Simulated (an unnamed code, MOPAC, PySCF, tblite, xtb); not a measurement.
Potential energy surface of H2Na, doublet: collinear Na-H-H surface. Scanned: Na-H distance and H-H distance.

Levels of theory: GFN2-xTB, 300 K electronic temperature (tblite); UHF/def2-SVP (PySCF); FCI/cc-pVDZ = unnamed code with full CI/cc-pVDZ, frozen core; UHF/cc-pVDZ (unnamed code); MP2/cc-pVDZ = MP2 on UHF/cc-pVDZ, frozen core (unnamed code); CCSD/cc-pVDZ = CCSD on UHF/cc-pVDZ, frozen core (unnamed code); CCSD(T)/cc-pVDZ = CCSD(T) on UHF/cc-pVDZ, frozen core (unnamed code); UKS-CAM-B3LYP/cc-pVDZ = unrestricted CAM-B3LYP/cc-pVDZ (unnamed code); UKS-BLYP/cc-pVDZ = unrestricted BLYP/cc-pVDZ (unnamed code); UKS-PBE/cc-pVDZ = unrestricted PBE/cc-pVDZ (unnamed code); PM3, unrestricted, heats of formation (MOPAC); AM1, unrestricted, heats of formation (MOPAC); GFN1-xTB (xtb); UKS-B3LYP/6-31G* = unrestricted B3LYP/6-31G*, spherical d (PySCF 2.14.0); UMP2/3-21G = PySCF with unrestricted MP2 (frozen core)/3-21G; UHF/LANL2DZ = unrestricted Hartree-Fock/LANL2DZ, with its core potentials past Ne run with PySCF; UKS-BP86/6-31G* = unrestricted BP86/6-31G*, spherical d (PySCF 2.14.0).

Energies in mEh at chosen points (x: Na-H distance (Å); y: H-H distance (Å)), relative to x = 5.48, y = 0.73:

```
method                 (4.76, 0.86)  (2.65, 1.12)  (5.48, 0.73)  (1.86, 0.73)  (2.85, 2.15)  (2.85, 1.25)  (3.81, 0.86)
---------------------  ------------  ------------  ------------  ------------  ------------  ------------  ------------
GFN2-xTB                        0.6           8.5           0.0          13.9          51.5          15.5          -1.1
UHF                             7.2          55.1           0.0          21.3         119.6          76.8           7.9
FCI/cc-pVDZ                     4.6          44.8           0.0          19.3         129.7          64.6           5.0
UHF/cc-pVDZ                     7.1          54.5           0.0          21.3         119.7          76.3           7.7
MP2/cc-pVDZ                     5.9          50.4           0.0          19.8         139.6          77.1           6.3
CCSD/cc-pVDZ                    4.6          44.9           0.0          19.4         130.4          64.9           5.0
CCSD(T)/cc-pVDZ                 4.6          44.8           0.0          19.3         130.1          64.7           5.0
UKS-CAM-B3LYP/cc-pVDZ           4.1          41.4           0.0          16.2         127.2          62.3           4.1
UKS-BLYP/cc-pVDZ                3.4          35.7           0.0          15.9         118.3          54.3           3.3
UKS-PBE/cc-pVDZ                 3.1          35.0           0.0          15.2         119.6          53.8           2.8
PM3                            13.5          59.9           0.0           5.7         166.2          92.1          11.5
AM1                            15.3          61.1           0.0           1.2         156.8          91.8          14.5
GFN1-xTB                        3.5          14.7           0.0          -4.6          18.5          19.2           0.2
UKS-B3LYP/6-31G*                7.1          44.4           0.0          16.1         129.7          64.6           7.0
UMP2/3-21G                      7.7          52.6           0.0          18.6         133.0          78.5           8.0
UHF/LANL2DZ                     9.4          57.7           0.0          21.9         120.3          78.9          10.0
UKS-BP86/6-31G*                 5.8          39.3           0.0          16.3         125.5          58.0           5.6
```
